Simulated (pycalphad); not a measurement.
## Effect of Mg content in Al-Mg-Cu

Computed with pycalphad from the COST 507 light-alloy database (1999), at 1 atm. The data set is of 1999 and partly superseded. Amounts are mole fractions of atoms. Diffusion is slow at the low end, where real alloys seldom reach equilibrium.

```json
[
 {"alloy": "Al-0.29Mg-0.22Cu (at.%)", "liquidus (°C)": "658", "first solid": "fcc", "solidus (°C)": "642", "phases at 107 °C": "fcc 0.99, SPHASE 0.01"},
 {"alloy": "Al-0.38Mg-0.22Cu (at.%)", "liquidus (°C)": "657", "first solid": "fcc", "solidus (°C)": "641", "phases at 107 °C": "fcc 0.99, SPHASE 0.01"},
 {"alloy": "Al-0.57Mg-0.22Cu (at.%)", "liquidus (°C)": "656", "first solid": "fcc", "solidus (°C)": "638", "phases at 107 °C": "fcc 0.99, SPHASE 0.01"}
]
```

Database names, with the compositions (at.%) that they take in these runs: SPHASE: Al 50 Mg 25 Cu 25.
